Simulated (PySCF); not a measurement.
Gas-phase reaction: SiF3NH2 + SiH2Cl2 ⇌ SiH2ClNH2 + SiF3 + Cl

Energies from PySCF, thermal terms from the rigid-rotor harmonic-oscillator model, ideal gas at 1 bar. † marks an energy on the PBE0/def2-TZVP geometry and frequencies; other levels use their own. MP2 and CCSD(T) freeze the core. 6-31G* has spherical d functions here. Open shells (unrestricted): SiF3 (multiplicity 2), Cl (multiplicity 2); the rest are closed-shell singlets. Spin-orbit splitting is ignored; it lowers the true energy and changes the entropy of Cl. B3LYP is the form with VWN-RPA correlation. SiF3NH2, SiH2ClNH2: computed as isolated molecules; such fragments, hydroxides, amides, oligomers or adducts are transient or little studied in the gas. MP2 isn't extrapolated to the basis-set limit. CCSD(T) isn't extrapolated to the basis-set limit.

| level | ΔH°(298 K), kJ |
|---|---|
| B3LYP/6-31G* | 474 |
| B3LYP/def2-TZVP† | … |
| BLYP/def2-TZVP† | … |
| CCSD(T)/def2-TZVPP† | … |
| M06-2X/def2-TZVP† | 509 |
| MP2/def2-SVP† | 488 |
| MP2/def2-TZVPP† | 516 |
| PBE/def2-SVP | 489 |
| PBE/def2-TZVP† | … |
| ωB97M-V/def2-TZVP† | 521 |

### Question
Fill in the missing entries.

### Answer

- B3LYP/def2-TZVP†, ΔH°(298 K), kJ: 481
- BLYP/def2-TZVP†, ΔH°(298 K), kJ: 465
- CCSD(T)/def2-TZVPP†, ΔH°(298 K), kJ: 501
- PBE/def2-TZVP†, ΔH°(298 K), kJ: 491
